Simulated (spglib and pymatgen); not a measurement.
# Zr₆Be₁₅Co₈: a form to analyse

Here is the system:

```
CELL_PARAMETERS angstrom
      0.00000     5.48868     5.48868
      5.48868     0.00000     5.48868
      5.48868     5.48868     0.00000
ATOMIC_POSITIONS crystal
  Zr 0.21493 0.78507 0.78507
  Zr 0.78507 0.21493 0.21493
  Zr 0.78507 0.21493 0.78507
  Zr 0.21493 0.78507 0.21493
  Zr 0.78507 0.78507 0.21493
  Zr 0.21493 0.21493 0.78507
  Be 0.82099 0.82099 0.82099
  Be 0.17901 0.17901 0.17901
  Be 0.46297 0.17901 0.17901
  Be 0.53703 0.82099 0.82099
  Be 0.82099 0.82099 0.53703
  Be 0.17901 0.17901 0.46297
  Be 0.17901 0.46297 0.17901
  Be 0.82099 0.53703 0.82099
  Be 0.00000 0.50000 0.50000
  Be 0.00000 0.50000 0.00000
  Be 0.50000 0.00000 0.00000
  Be 0.50000 0.00000 0.50000
  Be 0.00000 0.00000 0.50000
  Be 0.50000 0.50000 0.00000
  Be 0.50000 0.50000 0.50000
  Co 0.62504 0.62504 0.62504
  Co 0.37496 0.37496 0.37496
  Co 0.87512 0.37496 0.37496
  Co 0.12488 0.62504 0.62504
  Co 0.62504 0.62504 0.12488
  Co 0.37496 0.37496 0.87512
  Co 0.37496 0.87512 0.37496
  Co 0.62504 0.12488 0.62504
```

What is the symmetry of this crystal? Give space group, standard cell and sites.

Cubic, point group m-3m, Pearson symbol cF116; the primitive cell holds 29 atoms. Sites, in one of the equivalent choices of origin:

Space group Fm-3m (No. 225); a = b = c = 10.9774 Å, α = β = γ = 90.00°

| atom | site | symmetry | x | y | z |
|---|---|---|---|---|---|
| Zr | 24e | 4m.m | 0.0000 | 0.0000 | 0.2149 |
| Be | 32f | .3m | 0.1790 | 0.1790 | 0.1790 |
| Be | 24d | m.mm | 0.0000 | 0.2500 | 0.2500 |
| Be | 4b | m-3m | 0.5000 | 0.5000 | 0.5000 |
| Co | 32f | .3m | 0.3750 | 0.3750 | 0.3750 |

Coordinates from mp-1207415 of the Materials Project (computed, not measured). (spglib and pymatgen; tolerance 0.01 Å.)
